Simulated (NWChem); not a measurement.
|  | SMILES | formula | geometry optimised at |
|---|---|---|---|
| A | [NH2][Cd][NH2] | CdN2H4 | PBE-D3(BJ)/def2-SVP |
| B | [Cl][Bi]([Cl])[TeH] | BiHTeCl2 | PBE0/def2-SVP |
| C | [Te](O[SiH3])[SeH] | SiH4TeSeO | PBE0/def2-SVP |
| D | C[S][Zn][CH3] | C2H6SZn | PBE0/def2-SVP |

Problem. Rank by dipole moment, lowest first, as NWChem gives it at Hartree-Fock/def2-SVP; def2 core potentials past Kr. Flexible species stand in one conformer each, which need not be the lowest.

Solution. C (1.52 D), D (1.92 D), A (2.17 D), B (4.40 D)
